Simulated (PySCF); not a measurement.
Gas-phase reaction: 2 BH3 + B + 3 NH2 ⇌ 3 H2BNH2

Method: PySCF energies (xtb for GFN2) plus ideal-gas RRHO corrections (1 bar). † marks an energy on the PBE0/def2-TZVP geometry and frequencies; other levels use their own. MP2 freezes the core. Open shells (unrestricted): B (multiplicity 2, electronic degeneracy 6), NH2 (multiplicity 2); the rest are closed-shell singlets. GFN2 has no spin-polarisation term. Spin-orbit splitting is ignored; it lowers the true energy and changes the entropy of B. H2BNH2: computed as isolated molecules; such fragments, hydroxides, amides, oligomers or adducts are transient or little studied in the gas. MP2 isn't extrapolated to the basis-set limit; its ΔH°(298 K) is -1649.5 kJ in def2-SVP and -1631.7 kJ in def2-TZVPP. The harmonic model lacks anharmonicity and excited electronic states, which grow with temperature; levels with a mode under 35 cm⁻¹ are left out.

ΔH° and ΔS° at 298 K: GFN2-xTB -1994 kJ, -426 J/K; MP2/def2-SVP† -1650 kJ, -430 J/K; PBE/def2-SVP -1697 kJ, -430 J/K.

**Question.** With the heat capacities included, give log10 K (1 bar) at 500, 800, 1200, 1400, 1600 K from GFN2-xTB, MP2/def2-SVP†, PBE/def2-SVP.

**Answer.** 
```json
[
 {"T (K)": "500", "GFN2-xTB": "185.8", "MP2/def2-SVP†": "149.6", "PBE/def2-SVP": "154.6"},
 {"T (K)": "800", "GFN2-xTB": "107.4", "MP2/def2-SVP†": "84.8", "PBE/def2-SVP": "87.9"},
 {"T (K)": "1200", "GFN2-xTB": "64.0", "MP2/def2-SVP†": "48.8", "PBE/def2-SVP": "50.9"},
 {"T (K)": "1400", "GFN2-xTB": "51.6", "MP2/def2-SVP†": "38.5", "PBE/def2-SVP": "40.4"},
 {"T (K)": "1600", "GFN2-xTB": "42.3", "MP2/def2-SVP†": "30.9", "PBE/def2-SVP": "32.5"}
]
```
